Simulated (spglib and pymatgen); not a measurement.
YbAg in Pnma

Space group Pnma (No. 62); a = 7.506 Å, b = 4.667 Å, c = 5.966 Å, α = β = γ = 90.00°

```
atom  site  symmetry       x       y       z
----  ----  --------  ------  ------  ------
Yb      4c       .m.  0.1812  0.2500  0.1378
Ag      4c       .m.  0.0378  0.2500  0.6397
```

Q: How many optical modes are there at Γ, of which symmetry, and which show in IR and Raman spectra?

A: Point group mmm, 8 atoms in the primitive cell, 24 modes. Γ = 4Ag + 2B1g + 4B2g + 2B3g + 2Au + 4B1u + 2B2u + 4B3u. Acoustic: B1u + B2u + B3u. IR active: 3B1u + B2u + 3B3u. Raman active: 4Ag + 2B1g + 4B2g + 2B3g. Silent: 2Au. (Labels as in phonopy's character tables, standard setting.)

Q: State what symmetry allows for the dielectric, piezoelectric and elastic tensors.

A: 
| Quantity | Result |
|---|---|
| Point group | mmm |
| Centre of inversion | yes |
| Chiral (Sohncke) group | no |
| Spontaneous polarisation | forbidden |
| Dielectric tensor | 3 independent; non-zero ε11, ε22, ε33 |
| Piezoelectric tensor | all zero |
| Elastic tensor | 9 independent; non-zero C11, C12, C13, C22, C23, C33, C44, C55, C66 |

(Cartesian frame: a along x, b in the xy plane; Voigt indices.)

The structure is the DFT-relaxed one (GGA, GGA+U or r2SCAN) of Materials Project entry mp-568629. By spglib and pymatgen, symprec 0.01 Å.
